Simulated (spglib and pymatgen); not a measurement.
# Dy6Mn23 in Fm-3m

```cif
data_Dy24Mn92
_chemical_formula_sum 'Dy24 Mn92'
_space_group_name_H-M_alt 'Fm-3m'
_space_group_IT_number 225
_space_group_name_Hall '-F 4 2 3'
_cell_length_a 11.99311
_cell_length_b 11.99311
_cell_length_c 11.99311
_cell_angle_alpha 90.000
_cell_angle_beta 90.000
_cell_angle_gamma 90.000
loop_
_atom_site_label
_atom_site_type_symbol
_atom_site_symmetry_multiplicity
_atom_site_Wyckoff_symbol
_atom_site_fract_x
_atom_site_fract_y
_atom_site_fract_z
_atom_site_occupancy
Dy1 Dy 24 e 0.00000 0.00000 0.29620 1
Mn1 Mn 4 a 0.00000 0.00000 0.00000 1
Mn2 Mn 24 d 0.00000 0.25000 0.25000 1
Mn3 Mn 32 f 0.12186 0.12186 0.12186 1
Mn4 Mn 32 f 0.32239 0.32239 0.32239 1
```

Q: Decompose the zone-centre vibrations into irreducible representations and say which are IR or Raman active.

A: Point group m-3m, 29 atoms in the primitive cell, 87 modes. Γ = 3A1g + 3Eg + 3T1g + 5T2g + 3A2u + 3Eu + 10T1u + 5T2u. Acoustic: T1u. IR active: 9T1u. Raman active: 3A1g + 3Eg + 5T2g. Silent: 3T1g + 3A2u + 3Eu + 5T2u. (Labels as in phonopy's character tables, standard setting.)

The structure is the DFT-relaxed one (GGA, GGA+U or r2SCAN) of Materials Project entry mp-1192635. (spglib and pymatgen; tolerance 0.01 Å.)
